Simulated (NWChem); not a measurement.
```
                   SMILES   formula  geometry optimised at
-  ----------------------  --------  ---------------------
A           C[O][Zn][NH2]   CH5NOZn          PBE0/def2-SVP
B  [F][Ti]([F])([SH])[SH]  TiH2S2F2          PBE0/def2-SVP
C                 CO[Te]N   CH5NOTe          PBE0/def2-SVP
D                    [Hg]        Hg                   none
```

Question: Rank by vertical ionisation energy (ΔSCF), lowest first, as NWChem gives it at PBE0/def2-SVP; def2 core potentials past Kr. Flexible species stand in one conformer each, which need not be the lowest.

Answer: C (8.24 eV), A (8.82 eV), B (9.79 eV), D (10.16 eV)
